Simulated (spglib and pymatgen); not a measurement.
The cell below is in an arbitrary setting: basis, origin, orientation and order of atoms are not standard.

```yaml
crystal:
  lattice:
    - [-2.06141, 2.56390, -6.61918]
    - [7.20337, 1.68513, -5.71776]
    - [-5.84069, -2.93972, -3.44685]
  atoms:
    - { symbol: Eu, position: [0.28102, 0.41394, 0.02868] }
    - { symbol: Eu, position: [0.43016, 0.91394, 0.23040] }
    - { symbol: Eu, position: [0.43016, 0.91394, 0.70411] }
    - { symbol: Eu, position: [0.95645, 0.91394, 0.70411] }
    - { symbol: Eu, position: [0.28102, 0.41394, 0.55497] }
    - { symbol: Eu, position: [0.75473, 0.41394, 0.55497] }
    - { symbol: In, position: [0.77226, 0.41394, 0.04620] }
    - { symbol: In, position: [0.93892, 0.91394, 0.21287] }
```

Problem. What is the symmetry of this crystal? Give space group, standard cell and sites.

Solution. Hexagonal, point group 6/mmm, Pearson symbol hP8; the primitive cell holds 8 atoms. Sites, in one of the equivalent choices of origin:

Space group P6₃/mmc (No. 194); a = b = 7.3917 Å, c = 5.7258 Å, α = β = 90.00°, γ = 120.00°

```csv
atom,site,symmetry,x,y,z
Eu,6h,mm2,0.1754,0.3509,0.2500
In,2d,-6m2,0.6667,0.3333,0.2500
```

Coordinates from mp-1184515 of the Materials Project (computed, not measured). By spglib and pymatgen, symprec 0.01 Å.
